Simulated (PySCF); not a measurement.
Gas-phase reaction: GaH(CH3)2 → GaH + C2H3 (vinyl) + 3 H

Computed with PySCF and rigid-rotor harmonic-oscillator thermochemistry at 1 bar. † marks an energy on the PBE0/def2-TZVP geometry and frequencies; other levels use their own. Open shells (unrestricted): C2H3 (vinyl) (multiplicity 2), H (multiplicity 2); the rest are closed-shell singlets. B3LYP is the form with VWN-RPA correlation. Ga: all electrons, no relativistic terms. Methyl groups turn as free rotors in GaH(CH3)2. GaH(CH3)2, GaH: computed as isolated molecules; such fragments, hydroxides, amides, oligomers or adducts are transient or little studied in the gas. The harmonic model lacks anharmonicity and excited electronic states, which grow with temperature; levels with a mode under 35 cm⁻¹ are left out.

```csv
level,"ΔE electronic, kJ","ΔH°(298 K), kJ","ΔS°(298 K), J/K","ΔG°(2500 K), kJ"
B3LYP/def2-TZVP†,1166,1090,458,-129
M06-2X/def2-TZVP†,1199,1122,458,-96
PBE/def2-SVP,1166,1092,457,-123
PBE0/def2-QZVP†,1189,1112,458,-107
PBE0/def2-SVP†,1189,1112,458,-107
PBE0/def2-TZVP,1186,1109,458,-110
r2SCAN/def2-TZVP†,1198,1122,458,-97
LDA/def2-TZVP†,1320,1244,458,25
ωB97M-V/def2-TZVP†,1203,1127,458,-92
ωB97X-V/def2-TZVP†,1218,1141,458,-77
```
ΔH° is lowest at B3LYP/def2-TZVP† and highest at LDA/def2-TZVP†. No reference value is set beside these.
